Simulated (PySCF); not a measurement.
CH₄Cl₂FNSi, SMILES N[Si](Cl)(Cl)CF.

Geometry: B3LYP-D3(BJ)/def2-SVP. The structure was generated by enumeration, and PubChem lists no compound with its InChIKey, so it may never have been made. Other conformers were not sampled.

These are TDA-PBE/def2-SVPD run with PySCF 2.14.0 values and carry that method's errors.

Vertical excitations. Isolated molecule, no solvent.

Computed UV-visible absorptions:
```json
[
 {"state": "S1", "energy (eV)": "6.13", "λ (nm)": "202", "f": "0.019", "main pairs": "HOMO→LUMO 96 %"},
 {"state": "S2", "energy (eV)": "6.47", "λ (nm)": "192", "f": "0.011", "main pairs": "HOMO→LUMO+1 54 %, HOMO→LUMO+2 45 %"},
 {"state": "S3", "energy (eV)": "6.64", "λ (nm)": "187", "f": "0.025", "main pairs": "HOMO−1→LUMO 36 %, HOMO→LUMO+2 31 %, HOMO→LUMO+1 27 %"},
 {"state": "S4", "energy (eV)": "6.74", "λ (nm)": "184", "f": "0.063", "main pairs": "HOMO−1→LUMO 61 %, HOMO→LUMO+2 17 %, HOMO→LUMO+1 15 %"},
 {"state": "S5", "energy (eV)": "7.08", "λ (nm)": "175", "f": "0.009", "main pairs": "HOMO−1→LUMO+1 45 %, HOMO−2→LUMO 41 %, HOMO−1→LUMO+2 8 %"},
 {"state": "S6", "energy (eV)": "7.12", "λ (nm)": "174", "f": "0.034", "main pairs": "HOMO−2→LUMO 42 %, HOMO−1→LUMO+2 30 %, HOMO−1→LUMO+1 19 %"},
 {"state": "S7", "energy (eV)": "7.25", "λ (nm)": "171", "f": "0.031", "main pairs": "HOMO−1→LUMO+2 57 %, HOMO−1→LUMO+1 29 %"},
 {"state": "S8", "energy (eV)": "7.35", "λ (nm)": "169", "f": "0.006", "main pairs": "HOMO→LUMO+3 84 %"},
 {"state": "S9", "energy (eV)": "7.40", "λ (nm)": "168", "f": "0.006", "main pairs": "HOMO−3→LUMO 88 %"},
 {"state": "S10", "energy (eV)": "7.50", "λ (nm)": "165", "f": "0.035", "main pairs": "HOMO−2→LUMO+1 44 %, HOMO−2→LUMO+2 37 %, HOMO−4→LUMO 11 %"},
 {"state": "T1", "energy (eV)": "5.87", "λ (nm)": "211", "f": "0", "main pairs": "HOMO→LUMO 98 %"},
 {"state": "T2", "energy (eV)": "6.18", "λ (nm)": "201", "f": "0", "main pairs": "HOMO→LUMO+1 97 %"},
 {"state": "T3", "energy (eV)": "6.32", "λ (nm)": "196", "f": "0", "main pairs": "HOMO→LUMO+2 95 %"},
 {"state": "T4", "energy (eV)": "6.51", "λ (nm)": "191", "f": "0", "main pairs": "HOMO−1→LUMO 97 %"}
]
```
Triplets are in the Tamm–Dancoff approximation.
